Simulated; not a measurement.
# Gaps and decay in BP/AlN stacks, part 2 of 5

Aim: gap, minibands and decay constants of BP/AlN superlattices of several periods. The crystals are BP zinc blende(111) and AlN zinc blende(111), on a common net of side 3.217 Å (+0.0 % and +3.4 % against typed lattice constants near PBE's). Layer spacings come from each crystal relaxed along the normal on that net, and the joins take the mean spacing. The stacks are then relaxed. The first steps treat the bulk crystals alone. r2SCAN has lattice constants of its own, so the true strain differs.

r2SCAN DFT, plane waves, PAW files (the session's first sound run).

So far, gap on the k-mesh (eV): step 3 (band edges, strain -0.0001, crystal BP zinc blende(111)) 1.45.

## 4. Relaxing along the normal, strain 0.034, crystal AlN zinc blende(111)

System of this step: AlN. Symmetry: R3m, No. 160, trigonal system. Conventional cell: a = 3.217 Å, b = 3.217 Å, c = 7.440 Å, α = 90.00°, β = 90.00°, γ = 120.00°. Nearest to Al lie 4 N at 1.86 to 1.96 Å. N has 4 Al at 1.86 to 1.96 Å nearest. Farther neighbours and most contacts between anions are not listed.

The crystal is held to the common net and relaxed along the normal.

input.yaml

```yaml
crystal:
  lattice:
    - [3.217, 0.0, 0.0]
    - [-1.6085, 2.786003724, 0.0]
    - [0.0, 0.0, 7.4397340888]
  atoms:
    - { symbol: Al, position: [0.0, 0.0, 0.0] }
    - { symbol: "N", position: [0.0, 0.0, 0.25] }
    - { symbol: Al, position: [0.3333333333, 0.6666666667, 0.3333333333] }
    - { symbol: "N", position: [0.3333333333, 0.6666666667, 0.5833333333] }
    - { symbol: Al, position: [0.6666666667, 0.3333333333, 0.6666666667] }
    - { symbol: "N", position: [0.6666666667, 0.3333333333, 0.9166666667] }
kpoints:
  mp_grid: { grid: [8, 8, 4] }
scf:
  occupations: { method: fixed }
  max_iter: 120
hamiltonian:
  xc: r2scan
output: {}
relax:
  f_tol: 0.01
  max_steps: 40
  cell: { fix: [a, b, angles] }
```

Command:

```console
> dft run input.yaml --threads 4 --pin off --max-ram 8192MiB --backend cpu --events-out ev --progress --plain --runs-dir out
```

Numbers of over 12 decimals in the logs are rounded to 6 here.

The log of the run:

```text
[...]
Crystal: 6 atoms, lattice volume = 66.679 Å³
Basis set: ecut = 500 eV, 1653 PW (Γ), exchange–correlation on 96×96×240 points (64 copies of the dense FFT grid, shifted against one another)
Bands: 18, of which v1, the nominal top of the filled ones, is band 12 counted from 1 (11 counted from 0)
Symmetry: 18 space group operations
[...]
k-points: 35 of 256 (time reversal used)
[...]
SCF iter   1: F=—  HF=-2784.778297 eV  |F-HF|=—  |Δ(HF+E_count)|=         —  Δρ=6.88e-3  dr2=3.54e-2  dr2_τ=3.99e-1  ethr=1.77e-3  ⟨swp⟩=4.8  Hψ=3025  notcnv=0  defer=130
[...]
SCF iter   6: F=-2784.967810 eV  HF=-2784.967810 eV  |F-HF|=2.35e-8  |Δ(HF+E_count)|=   2.42e-7  Δρ=1.07e-5  dr2=8.60e-8  dr2_τ=1.80e-9  ethr=4.17e-10  ⟨swp⟩=4.0  Hψ=1992  notcnv=0
SCF 1 converged in 6 iterations: F = -2784.967810 eV  dr2 = 8.60e-8
[...]
relax step   1: F+E_penalty+E_count = -2784.96780998 eV  Δ(F+E_penalty+E_count) = +0.000e0 eV  max|allowed force component| = 5.119e-1 eV/Å  Δτ_max = 0.0000 Å  P = -10.974 GPa  Ω = 66.679 Å³  fix = [a, b, alpha, beta, gamma]  reactions: a -18.801, b -18.801 GPa  (6 SCF iters, dr2 threshold 1.00e-7 eV, accepted)
Crystal: 6 atoms, lattice volume = 66.746 Å³
[...]
SCF iter   5: F=-2784.981273 eV  HF=-2784.981273 eV  |F-HF|=5.50e-9  |Δ(HF+E_count)|=   2.04e-7  Δρ=5.55e-6  dr2=1.13e-8  dr2_τ=8.90e-10  ethr=2.50e-9  ⟨swp⟩=4.0  Hψ=1818  notcnv=0
SCF 2 converged in 5 iterations: F = -2784.981273 eV  dr2 = 1.13e-8
[...]
relax step   2: F+E_penalty+E_count = -2784.98127269 eV  Δ(F+E_penalty+E_count) = -1.346e-2 eV  max|allowed force component| = 3.493e-1 eV/Å  Δτ_max = 0.0046 Å  P = -11.367 GPa  Ω = 66.746 Å³  energy of the carried Pulay correction = -1.468e-5 eV  fix = [a, b, alpha, beta, gamma]  reactions: a -18.665, b -18.665 GPa  (5 SCF iters, dr2 threshold 6.00e-7 eV, accepted)
Crystal: 6 atoms, lattice volume = 66.947 Å³
[...]
SCF iter   5: F=-2784.993940 eV  HF=-2784.993940 eV  |F-HF|=3.09e-8  |Δ(HF+E_count)|=   1.07e-6  Δρ=1.25e-5  dr2=5.77e-8  dr2_τ=4.58e-9  ethr=2.50e-9  ⟨swp⟩=4.0  Hψ=1925  notcnv=0
SCF 3 converged in 5 iterations: F = -2784.993940 eV  dr2 = 5.77e-8
relax step   3: F+E_penalty+E_count = -2784.99394003 eV  Δ(F+E_penalty+E_count) = -1.267e-2 eV  max|allowed force component| = 5.897e-3 eV/Å  Δτ_max = 0.0103 Å  P = -12.273 GPa  Ω = 66.947 Å³  energy of the carried Pulay correction = -5.876e-5 eV  fix = [a, b, alpha, beta, gamma]  reactions: a -18.380, b -18.380 GPa  (5 SCF iters, dr2 threshold 6.00e-7 eV, accepted)
[...]
relax step   4: F+E_penalty+E_count = -2784.99395145 eV  Δ(F+E_penalty+E_count) = -1.141e-5 eV  max|allowed force component| = 1.149e-4 eV/Å  Δτ_max = 0.0003 Å  P = -12.243 GPa  Ω = 66.932 Å³  energy of the carried Pulay correction = -5.555e-5 eV  fix = [a, b, alpha, beta, gamma]  reactions: a -18.362, b -18.362 GPa  (4 SCF iters, dr2 threshold 8.27e-9 eV, accepted)
[...]
SCF iter   4: F=-2784.993999 eV  HF=-2784.993999 eV  |F-HF|=7.73e-12  |Δ(HF+E_count)|=   3.35e-9  Δρ=1.19e-7  dr2=2.71e-12  dr2_τ=7.58e-13  ethr=1.00e-12  ⟨swp⟩=2.4  Hψ=2183  notcnv=0
SCF 5 converged in 4 iterations: F = -2784.993999 eV  dr2 = 2.71e-12
relax step   5: F+E_penalty+E_count = -2784.99399908 eV  Δ(F+E_penalty+E_count) = -4.764e-5 eV  max|allowed force component| = 1.106e-4 eV/Å  Δτ_max = 0.0000 Å  P = -12.243 GPa  Ω = 66.932 Å³  fix = [a, b, alpha, beta, gamma]  reactions: a -18.363, b -18.363 GPa  stress off target by 4.13e-3 GPa on what of the cell is left free  SCF on the basis re-selected at this cell (its energy is not comparable with the rows above)  (4 SCF iters)
basis re-selected at this cell: Δ(F+E_penalty+E_count) = -4.764e-5 eV, ΔP = -0.001 GPa vs the last step (what re-selecting the basis moved, of the pressure what is left beyond the Pulay correction that the steps carried, after the strain that the cell walked since its last selection, with what the two solves' SCF thresholds leave and, on support functions, any second-order correction that the steps lacked; it is no m [...]
SCF converged after 4 iterations
Free energy (F): -2784.993999 eV
[...]
Internal energy: -2784.993999 eV  (E = F + TS)
E sigma→0 (E₀):  -2784.993999 eV
Fermi energy:    6.273929 eV
[...]
--- Forces (eV/Å), atoms counted from 1 ---
  atom   1  Al    -0.00000000    -0.00000000    -0.00007018
  atom   2  N      0.00000000     0.00000000     0.00015108
  atom   3  Al    -0.00000000    -0.00000000    -0.00007018
  atom   4  N      0.00000000     0.00000000     0.00015108
  atom   5  Al     0.00000000    -0.00000000    -0.00007018
  atom   6  N      0.00000000     0.00000000     0.00015108
  max |Σ_I F_I| component: 2.43e-4 eV/Å
--- Stress (GPa, compression-positive) ---
      -18.362869       0.000000       0.000000
        0.000000     -18.362869       0.000000
        0.000000       0.000000      -0.004130
  P = ⅓ Tr σ = -12.2433 GPa (-122.433 kbar)
--- Relaxed structure (4 steps of the walk, 4 accepted, 1 SCFs on fresh bases) ---
[...]
cell:  # Å, volume = 66.9322 Å³
    - [3.217000, 0, 0]
    - [-1.608500, 2.786004, 0]
    - [0, 0, 7.467967]
  atoms:
    - { symbol: Al, position: [-6.054747225648515e-19, 0, -0.00204226] }
    - { symbol: N, position: [6.054747225648515e-19, 0, 0.252042] }
    - { symbol: Al, position: [0.333333, 0.666667, 0.331291] }
    - { symbol: N, position: [0.333333, 0.666667, 0.585376] }
    - { symbol: Al, position: [0.666667, 0.333333, 0.664624] }
    - { symbol: N, position: [0.666667, 0.333333, 0.918709] }
```

Wall time 7.5 s (4 threads of Arm Neoverse V2, shared host); peak memory 0.45 GiB.

The steps of the relaxation:

| step | energy less that of the first step (eV) | largest force component (eV/Å) | pressure (GPa) | volume (Å³) |
| --- | --- | --- | --- | --- |
| 1 | 0.0000 | 0.5119 | -10.97 | 66.68 |
| 2 | -0.0135 | 0.3493 | -11.37 | 66.75 |
| 3 | -0.0261 | 0.0059 | -12.27 | 66.95 |
| 4 | -0.0261 | 0.0001 | -12.24 | 66.93 |
| 5* | -0.0262 | 0.0001 | -12.24 | 66.93 |

Relaxation steps marked * repeat the geometry before them on a plane-wave basis chosen anew for their cell, so energy and pressure can jump there.

The run keeps the 18 symmetry operations that it works with, so distortions that break them were not tested.

| conventional cell, symmetrised | before | after | change |
| --- | --- | --- | --- |
| a (Å) | 3.217 | 3.217 | +0.0 % |
| b (Å) | 3.217 | 3.217 | +0.0 % |
| c (Å) | 7.440 | 7.468 | +0.4 % |
| volume (Å³/atom) | 11.11 | 11.16 | +0.4 % |

The atoms that moved most (Å, as changes of fractional coordinates times the final cell):

| atom | dx | dy | dz | length |
| --- | --- | --- | --- | --- |
| N6 | 0.000 | 0.000 | 0.015 | 0.015 |
| Al1 | 0.000 | 0.000 | -0.015 | 0.015 |
| N4 | 0.000 | 0.000 | 0.015 | 0.015 |
| Al5 | 0.000 | 0.000 | -0.015 | 0.015 |
| Al3 | 0.000 | 0.000 | -0.015 | 0.015 |
| N2 | 0.000 | 0.000 | 0.015 | 0.015 |

Final coordinates:

```cif
data_structure
_symmetry_space_group_name_H-M 'P 1'
_symmetry_Int_Tables_number 1
_cell_length_a 3.2170
_cell_length_b 3.2170
_cell_length_c 7.4680
_cell_angle_alpha 90.000
_cell_angle_beta 90.000
_cell_angle_gamma 120.000
_cell_volume 66.93
loop_
_atom_site_label
_atom_site_type_symbol
_atom_site_fract_x
_atom_site_fract_y
_atom_site_fract_z
_atom_site_occupancy
Al1 Al 0.00000 0.00000 0.99796 1
N2 N 0.00000 0.00000 0.25204 1
Al3 Al 0.33333 0.66667 0.33129 1
N4 N 0.33333 0.66667 0.58538 1
Al5 Al 0.66667 0.33333 0.66462 1
N6 N 0.66667 0.33333 0.91871 1
```

Numbers from this step:

```yaml
free_energy: -2784.9940 eV
fermi_energy: 6.274 eV
pressure: -12.24 GPa
```

The relaxation ends with a largest force component of 1.1e-4 eV/Å.

## 5. Band edges, strain 0.034, crystal AlN zinc blende(111)

The band edges of the next crystal.

input.yaml

```yaml
crystal:
  lattice:
    - [3.217, 0.0, 0.0]
    - [-1.6085, 2.786003724, 0.0]
    - [0.0, 0.0, 7.4679669321]
  atoms:
    - { symbol: Al, position: [0.0, 0.0, -0.0020422555] }
    - { symbol: "N", position: [0.0, 0.0, 0.2520422555] }
    - { symbol: Al, position: [0.3333333333, 0.6666666667, 0.3312910779] }
    - { symbol: "N", position: [0.3333333333, 0.6666666667, 0.5853755888] }
    - { symbol: Al, position: [0.6666666667, 0.3333333333, 0.6646244112] }
    - { symbol: "N", position: [0.6666666667, 0.3333333333, 0.9187089221] }
kpoints:
  mp_grid: { grid: [12, 12, 4] }
  band_path: { path: [VBM, CBM], npoints: 24 }
scf:
  occupations: { method: fixed }
  max_iter: 120
hamiltonian:
  xc: r2scan
output:
  eigenvalues: true
checkpoint:
  write: AlN.run
  compress: false
  write_wavefunctions: false
```

The log of the run:

```text
[...]
Crystal: 6 atoms, lattice volume = 66.932 Å³
Basis set: ecut = 500 eV, 1653 PW (Γ), exchange–correlation on 96×96×240 points (64 copies of the dense FFT grid, shifted against one another)
Bands: 18, of which v1, the nominal top of the filled ones, is band 12 counted from 1 (11 counted from 0)
Symmetry: 18 space group operations
[...]
k-points: 69 of 576 (time reversal used)
[...]
SCF iter   1: F=—  HF=-2784.805547 eV  |F-HF|=—  |Δ(HF+E_count)|=         —  Δρ=6.87e-3  dr2=3.53e-2  dr2_τ=3.90e-1  ethr=1.77e-3  ⟨swp⟩=4.7  Hψ=5983  notcnv=0  defer=255
[...]
SCF iter   6: F=-2784.994115 eV  HF=-2784.994115 eV  |F-HF|=2.23e-8  |Δ(HF+E_count)|=   2.50e-7  Δρ=1.05e-5  dr2=8.36e-8  dr2_τ=1.79e-9  ethr=4.17e-10  ⟨swp⟩=7.7  Hψ=5079  notcnv=0
SCF 1 converged in 6 iterations: F = -2784.994115 eV  dr2 = 8.36e-8
[...]
SCF converged after 6 iterations
Free energy (F): -2784.994115 eV
[...]
Internal energy: -2784.994115 eV  (E = F + TS)
E sigma→0 (E₀):  -2784.994115 eV
Fermi energy:    6.273712 eV
[...]
--- Band table (eV; the first three rows and the last of 69) ---
  k-point 0: bands = [... 8 lower, 5.4436, 5.9054, 5.9054, 6.2737, 10.1778, 12.8460, 12.8460, 17.0097, ... 2 higher]
  k-point 1: bands = [... 8 lower, 5.5856, 5.6945, 5.8594, 5.8594, 10.6557, 12.3494, 13.0855, 16.5060, ... 2 higher]
  k-point 2: bands = [... 8 lower, 5.7389, 5.7389, 5.7389, 5.7389, 11.5606, 11.5606, 13.1545, 16.3247, ... 2 higher]
  k-point 68: bands = [... 8 lower, 3.2820, 4.5425, 4.5425, 4.5425, 13.0759, 13.0759, 13.0759, 16.7303, ... 2 higher]
```

It took 8.3 s on 4 threads; peak memory 0.46 GiB.

Numbers from this step:

| Quantity | Value |
| --- | --- |
| free energy | -2784.9941 eV |
| gap on the k-mesh | 3.586 eV |
| gap on path | 3.586 eV, by band count; negative where bands overlap |
| edge places on path | 0, 1.128 1/A along the path |

The electronic bands at the labelled points (eV, zero at the Fermi level (highest filled level under fixed occupations); v1 is the highest filled band, c1 the lowest empty one):

| point | v4 | v3 | v2 | v1 | c1 | c2 | c3 |
| --- | --- | --- | --- | --- | --- | --- | --- |
| VBM | -0.83 | -0.37 | -0.37 | 0.00 | 3.90 | 6.57 | 6.57 |
| halfway | -1.70 | -0.89 | -0.79 | -0.42 | 5.63 | 6.27 | 7.90 |
| CBM | -1.66 | -1.66 | -1.17 | -1.17 | 3.59 | 7.29 | 7.29 |

The searched edges give 3.59 eV, as on the mesh.

## 6. Relaxation, stack BP 2 / AlN 8, atomic layers of each crystal 2×8

System of this step: BP (2) / AlN (8). The cell holds 10 atoms: 1 P, 1 B, 4 N and 4 Al. Cell: a = 3.217 Å, b = 3.217 Å, c = 12.711 Å, α = 82.7°, β = 97.3°, γ = 120.0°. Regions: 0: BP, 2 atoms (1 P and 1 B); 1: AlN, 8 atoms (4 N and 4 Al). The structure's axis is c.

The stack is relaxed at a fixed cell, since the spacings at the joins were only estimated. The total length stays as laid.

input.yaml

```yaml
crystal:
  lattice:
    - [3.217, 0.0, 0.0]
    - [-1.6085, 2.786003724, 0.0]
    - [-1.6085, 0.928667908, 12.5750530924]
  atoms:
    - { symbol: P, position: [0.0, 0.0, 0.0] }
    - { symbol: B, position: [0.3506399057, 0.6493600943, 0.051919717] }
    - { symbol: "N", position: [0.4018307482, 0.5981692518, 0.2054922447] }
    - { symbol: Al, position: [0.7508519566, 0.2491480434, 0.2525558698] }
    - { symbol: "N", position: [0.8011498152, 0.1988501848, 0.4034494455] }
    - { symbol: Al, position: [0.1501710236, -0.1501710236, 0.4505130707] }
    - { symbol: "N", position: [0.2004688821, -0.2004688821, 0.6014066464] }
    - { symbol: Al, position: [0.5494900905, 0.4505099095, 0.6484702715] }
    - { symbol: "N", position: [0.5997879491, 0.4002120509, 0.7993638472] }
    - { symbol: Al, position: [0.9488091575, 0.0511908425, 0.8464274724] }
kpoints:
  mp_grid: { grid: [12, 12, 2] }
scf:
  occupations: { method: fixed }
  max_iter: 120
hamiltonian:
  xc: r2scan
output:
  eigenvalues: false
  forces: true
relax:
  f_tol: 0.02
  max_steps: 40
```

The log of the run:

```text
Warning: crystal.symmetry: narrowed to the stabiliser of the k-point mesh — unitary ops 6 → 2; excluded 4 operations that carry a point of the 12×12×2 mesh (shift [0, 0, 0]) off the mesh (the run samples exactly the mesh kpoints.mp_grid names, as under crystal.symmetry.detect: false, and its converged state has the mesh's symmetry, not the crystal's; ε∞, the Born charges and the force constants of a linear response (`dielectric:` by the response, `phonons.method: dfpt`) are averaged over those of the crystal's operations that the state keeps within a tolerance, where `mesh_tensors`, `unaveraged_element` or `gamma_mean_max_change_ev_ang2` stands beside them; [rest of the remark cut]
settings of this run that can trade accuracy for cost: output.eigenvalues: false. Do not mix this run's numbers with those of runs without the same settings; the input reference describes each key
[...]
Crystal: 10 atoms, lattice volume = 112.705 Å³
Basis set: ecut = 500 eV, 2829 PW (Γ), exchange–correlation on 96×96×384 points (64 copies of the dense FFT grid, shifted against one another)
Bands: 30, of which v1, the nominal top of the filled ones, is band 20 counted from 1 (19 counted from 0)
Symmetry: 2 space group operations
k-points: 86 of 288 (time reversal used)
[...]
SCF iter   1: F=—  HF=-4626.969263 eV  |F-HF|=—  |Δ(HF+E_count)|=         —  Δρ=7.38e-3  dr2=1.51e-1  dr2_τ=6.03e-1  ethr=1.77e-3  ⟨swp⟩=6.0  Hψ=11777  notcnv=0  defer=635
[...]
SCF iter   6: F=-4627.234770 eV  HF=-4627.234771 eV  |F-HF|=9.71e-7  |Δ(HF+E_count)|=   7.18e-6  Δρ=4.53e-5  dr2=2.08e-6  dr2_τ=3.07e-7  ethr=2.50e-8  ⟨swp⟩=5.0  Hψ=8449  notcnv=0
SCF 1 converged in 6 iterations: F = -4627.234770 eV  dr2 = 2.08e-6
[...]
relax step   1: F+E_penalty+E_count = -4627.23477028 eV  Δ(F+E_penalty+E_count) = +0.000e0 eV  max|allowed force component| = 9.465e0 eV/Å  Δτ_max = 0.0000 Å  (6 SCF iters, dr2 threshold 1.00e-5 eV, accepted)
[...]
SCF iter   6: F=-4629.069106 eV  HF=-4629.069106 eV  |F-HF|=5.08e-7  |Δ(HF+E_count)|=   1.30e-6  Δρ=4.52e-5  dr2=2.46e-6  dr2_τ=1.65e-7  ethr=1.11e-7  ⟨swp⟩=4.0  Hψ=6946  notcnv=0
SCF 2 converged in 6 iterations: F = -4629.069106 eV  dr2 = 2.46e-6
relax step   2: F+E_penalty+E_count = -4629.06910552 eV  Δ(F+E_penalty+E_count) = -1.834e0 eV  max|allowed force component| = 2.294e0 eV/Å  Δτ_max = 0.1902 Å  (6 SCF iters, dr2 threshold 1.00e-4 eV, accepted)
[...]
SCF iter   6: F=-4629.362408 eV  HF=-4629.362408 eV  |F-HF|=3.92e-7  |Δ(HF+E_count)|=   3.39e-6  Δρ=3.46e-5  dr2=1.45e-6  dr2_τ=1.55e-7  ethr=5.61e-8  ⟨swp⟩=4.0  Hψ=6936  notcnv=0
SCF 3 converged in 6 iterations: F = -4629.362408 eV  dr2 = 1.45e-6
[...]
relax step   3: F+E_penalty+E_count = -4629.36240810 eV  Δ(F+E_penalty+E_count) = -2.933e-1 eV  max|allowed force component| = 4.937e-1 eV/Å  Δτ_max = 0.1540 Å  (6 SCF iters, dr2 threshold 1.00e-4 eV, accepted)
[...]
relax step   4: F+E_penalty+E_count = -4629.37431048 eV  Δ(F+E_penalty+E_count) = -1.190e-2 eV  max|allowed force component| = 1.612e-1 eV/Å  Δτ_max = 0.0337 Å  (4 SCF iters, dr2 threshold 1.52e-5 eV, accepted)
[...]
relax step   5: F+E_penalty+E_count = -4629.37569781 eV  Δ(F+E_penalty+E_count) = -1.387e-3 eV  max|allowed force component| = 6.200e-2 eV/Å  Δτ_max = 0.0065 Å  (4 SCF iters, dr2 threshold 1.62e-6 eV, accepted)
[...]
relax step   6: F+E_penalty+E_count = -4629.37587326 eV  Δ(F+E_penalty+E_count) = -1.754e-4 eV  max|allowed force component| = 1.490e-2 eV/Å  Δτ_max = 0.0020 Å  (4 SCF iters, dr2 threshold 4.10e-7 eV, accepted)
[...]
SCF iter   2: F=-4629.375873 eV  HF=-4629.375873 eV  |F-HF|=1.54e-9  |Δ(HF+E_count)|=   8.83e-9  Δρ=5.53e-6  dr2=3.57e-8  dr2_τ=1.29e-9  ethr=2.50e-10  ⟨swp⟩=2.2  Hψ=7783  notcnv=0
SCF 7 converged in 2 iterations: F = -4629.375873 eV  dr2 = 3.57e-8
relax step   7: F+E_penalty+E_count = -4629.37587328 eV  Δ(F+E_penalty+E_count) = -2.811e-8 eV  max|allowed force component| = 1.496e-2 eV/Å  Δτ_max = 0.0000 Å  (2 SCF iters, accepted)
[...]
SCF iter   2: F=-4629.375873 eV  HF=-4629.375873 eV  |F-HF|=1.87e-9  |Δ(HF+E_count)|=   5.12e-9  Δρ=3.60e-6  dr2=1.46e-8  dr2_τ=3.06e-10  ethr=8.92e-11  ⟨swp⟩=3.0  Hψ=6299  notcnv=0
SCF 8 converged in 2 iterations: F = -4629.375873 eV  dr2 = 1.46e-8
SCF converged after 2 iterations
Free energy (F): -4629.375873 eV
[...]
Internal energy: -4629.375873 eV  (E = F + TS)
E sigma→0 (E₀):  -4629.375873 eV
Fermi energy:    8.692681 eV
[...]
--- Forces (eV/Å), atoms counted from 1 ---
  atom   1  P     -0.00000147     0.00000085    -0.00521950
  atom   2  B     -0.00000059     0.00000034     0.00179948
  atom   3  N     -0.00000063     0.00000036    -0.01161530
  atom   4  Al    -0.00000228     0.00000131     0.01499096
  atom   5  N     -0.00000094     0.00000054    -0.00392220
  atom   6  Al    -0.00000187     0.00000108     0.00338198
  atom   7  N     -0.00000200     0.00000115    -0.00358689
  atom   8  Al     0.00000112    -0.00000065     0.00340199
  atom   9  N      0.00000015    -0.00000008    -0.00587346
  atom  10  Al    -0.00000178     0.00000103     0.00705526
  max |Σ_I F_I| component: 4.12e-4 eV/Å
--- Relaxed structure (7 steps of the walk, 7 accepted, 0 SCFs on fresh bases) ---
  F+E_penalty+E_count = -4629.37587328 eV   max|allowed force component| = 1.496e-2 eV/Å
  atoms:
    - { symbol: P, position: [0.00735309, -0.00735309, 0.022059] }
    - { symbol: B, position: [0.359865, 0.640135, 0.079595] }
    - { symbol: N, position: [0.401918, 0.598082, 0.205756] }
    - { symbol: Al, position: [0.749689, 0.250311, 0.249068] }
    - { symbol: N, position: [0.799713, 0.200287, 0.399139] }
    - { symbol: Al, position: [0.148178, -0.148178, 0.444536] }
    - { symbol: N, position: [0.198183, -0.198183, 0.594550] }
    - { symbol: Al, position: [0.546630, 0.453370, 0.639889] }
    - { symbol: N, position: [0.596639, 0.403361, 0.789915] }
    - { symbol: Al, position: [0.945031, 0.054969, 0.835091] }
[...]
```

Run time: 55 s. Hardware: 4 threads; peak memory 0.75 GiB; 3.6 min of CPU time.

The steps of the relaxation:

| step | energy less that of the first step (eV) | largest force component (eV/Å) |
| --- | --- | --- |
| 1 | 0.0000 | 9.4654 |
| 2 | -1.8343 | 2.2943 |
| 3 | -2.1276 | 0.4937 |
| 4 | -2.1395 | 0.1612 |
| 5 | -2.1409 | 0.0620 |
| 6 | -2.1411 | 0.0149 |
| 7 | -2.1411 | 0.0150 |

The atoms that moved most (Å):

| atom | dx | dy | dz | length |
| --- | --- | --- | --- | --- |
| B2 | 0.000 | 0.000 | 0.348 | 0.348 |
| P1 | 0.000 | 0.000 | 0.277 | 0.277 |
| Al10 | 0.000 | 0.000 | -0.143 | 0.143 |
| N9 | 0.000 | 0.000 | -0.119 | 0.119 |
| Al8 | 0.000 | 0.000 | -0.108 | 0.108 |
| N7 | 0.000 | 0.000 | -0.086 | 0.086 |
| Al6 | 0.000 | 0.000 | -0.075 | 0.075 |
| N5 | 0.000 | 0.000 | -0.054 | 0.054 |

Final coordinates:

```xyz
10
Lattice="3.2170 0.0000 0.0000 -1.6085 2.7860 0.0000 -1.6085 0.9287 12.5751" Properties=species:S:1:pos:R:3 pbc="T T T"
P     0.0000    0.0000    0.2774
B     0.0000    1.8573    1.0009
N     0.0000    1.8573    2.5874
Al    1.6085    0.9287    3.1320
N     1.6085    0.9287    5.0192
Al    0.0000    0.0000    5.5901
N     0.0000    0.0000    7.4765
Al    0.0000    1.8573    8.0466
N     0.0000    1.8573    9.9332
Al    1.6085    0.9287   10.5013
```

Numbers from this step:

```
free energy  : -4629.3759 eV
Fermi energy : 8.693 eV
```

The largest force component on a free atom ends at 0.015 eV/Å.

(Continued in part 3 of 5.)

[Logs are printed without paths, hosts, clocks, repeated set-up lines and the standing remarks that a program may print on its own settings, such as how far it seeks lower states.]

[Hosts, paths, dates, database ids (printed as entryN), source tags and the programs' standing remarks are cut or masked in the printed files.]
